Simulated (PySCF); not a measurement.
Gas-phase reaction: BF(OH)₂ → BOF + H₂O

Energies from PySCF, thermal terms from the rigid-rotor harmonic-oscillator model, ideal gas at 1 bar. † marks an energy on the PBE0/def2-TZVP geometry and frequencies; other levels use their own. All species are closed-shell singlets. B3LYP is the form with VWN-RPA correlation. BF(OH)₂: computed as isolated molecules; such fragments, hydroxides, amides, oligomers or adducts are transient or little studied in the gas. The harmonic model lacks anharmonicity and excited electronic states, which grow with temperature; levels with a mode under 35 cm⁻¹ are left out. Internal rotation in BF(OH)₂ is treated as a harmonic vibration of one conformer, which makes the entropy rough.

```csv
level,"ΔE electronic, kJ","ΔH°(298 K), kJ","ΔS°(298 K), J/K","ΔG°(1000 K), kJ"
B3LYP/def2-TZVP†,231,222,137,85
PBE0/def2-TZVP,250,241,137,104
LDA/def2-TZVP†,279,270,137,133
ωB97M-V/def2-TZVP†,247,238,137,100
ωB97X-V/def2-TZVP†,251,242,137,104
```
ΔH° is lowest at B3LYP/def2-TZVP† and highest at LDA/def2-TZVP†. No reference value is set beside these.
